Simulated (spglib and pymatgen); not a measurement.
# Li$_{2}$H$_{2}$SO$_{5}$: one structure

```cif
data_H4Li4O10S2
_chemical_formula_sum 'Li4 H4 S2 O10'
_space_group_name_H-M_alt 'P21'
_space_group_IT_number 4
_space_group_name_Hall 'P 2yb'
_cell_length_a 5.55589
_cell_length_b 4.90399
_cell_length_c 8.26965
_cell_angle_alpha 90.000
_cell_angle_beta 107.108
_cell_angle_gamma 90.000
loop_
_atom_site_label
_atom_site_type_symbol
_atom_site_symmetry_multiplicity
_atom_site_Wyckoff_symbol
_atom_site_fract_x
_atom_site_fract_y
_atom_site_fract_z
_atom_site_occupancy
Li1 Li 2 a 0.43970 0.01060 0.60510 1
Li2 Li 2 a 0.69670 0.00100 0.00680 1
H1 H 2 a 0.00490 0.36650 0.44040 1
H2 H 2 a 0.03030 0.11450 0.69050 1
S1 S 2 a 0.29330 0.99740 0.20850 1
O1 O 2 a 0.56480 0.38740 0.62160 1
O2 O 2 a 0.08710 0.03700 0.59820 1
O3 O 2 a 0.39900 0.87610 0.07800 1
O4 O 2 a 0.32690 0.29970 0.20970 1
O5 O 2 a 0.02360 0.92470 0.17140 1
```

List the strongest reflections for neutron radiation (λ = 1.5401 Å).

Simulated powder pattern, neutron, λ = 1.5401 Å (kinematic, ideal powder, no thermal factors, coherent scattering alone; the 30 strongest lines at most, above 1 %, up to 2θ = 90°):

```json
[
 {"2θ (°)": "11.18", "I/Imax (%)": "39", "hkl": "(001)"},
 {"2θ (°)": "16.68", "I/Imax (%)": "34", "hkl": "(100)"},
 {"2θ (°)": "17.14", "I/Imax (%)": "84", "hkl": "(-1 0 1)"},
 {"2θ (°)": "21.30", "I/Imax (%)": "100", "hkl": "(011)"},
 {"2θ (°)": "22.73", "I/Imax (%)": "27", "hkl": "(101)"},
 {"2θ (°)": "24.68", "I/Imax (%)": "50", "hkl": "(110)"},
 {"2θ (°)": "36.61", "I/Imax (%)": "40", "hkl": "(020)"},
 {"2θ (°)": "36.92", "I/Imax (%)": "46", "hkl": "(112)"},
 {"2θ (°)": "37.18", "I/Imax (%)": "64", "hkl": "(-2 1 1)"},
 {"2θ (°)": "38.03", "I/Imax (%)": "56", "hkl": "(-1 1 3)"},
 {"2θ (°)": "38.76", "I/Imax (%)": "56", "hkl": "(013)"},
 {"2θ (°)": "38.78", "I/Imax (%)": "35", "hkl": "(201)"},
 {"2θ (°)": "40.48", "I/Imax (%)": "53", "hkl": "(120)+(-2 0 3)"},
 {"2θ (°)": "40.68", "I/Imax (%)": "35", "hkl": "(-1 2 1)"},
 {"2θ (°)": "44.66", "I/Imax (%)": "31", "hkl": "(-2 1 3)"},
 {"2θ (°)": "49.35", "I/Imax (%)": "22", "hkl": "(122)"},
 {"2θ (°)": "52.29", "I/Imax (%)": "38", "hkl": "(-2 1 4)"},
 {"2θ (°)": "55.10", "I/Imax (%)": "24", "hkl": "(310)"},
 {"2θ (°)": "57.43", "I/Imax (%)": "41", "hkl": "(114)"},
 {"2θ (°)": "57.51", "I/Imax (%)": "22", "hkl": "(031)"},
 {"2θ (°)": "61.87", "I/Imax (%)": "22", "hkl": "(-1 3 2)"},
 {"2θ (°)": "62.93", "I/Imax (%)": "24", "hkl": "(-3 2 1)"},
 {"2θ (°)": "67.34", "I/Imax (%)": "37", "hkl": "(033)"},
 {"2θ (°)": "69.16", "I/Imax (%)": "36", "hkl": "(-4 0 3)"},
 {"2θ (°)": "76.11", "I/Imax (%)": "26", "hkl": "(-4 1 4)"},
 {"2θ (°)": "77.46", "I/Imax (%)": "37", "hkl": "(-2 3 4)"},
 {"2θ (°)": "79.81", "I/Imax (%)": "43", "hkl": "(-1 2 6)"},
 {"2θ (°)": "80.28", "I/Imax (%)": "27", "hkl": "(140)"},
 {"2θ (°)": "81.73", "I/Imax (%)": "31", "hkl": "(134)"},
 {"2θ (°)": "84.56", "I/Imax (%)": "31", "hkl": "(-1 1 7)"}
]
```

Coordinates from mp-23849 of the Materials Project (computed, not measured). Worked out with spglib and pymatgen to 0.01 Å.
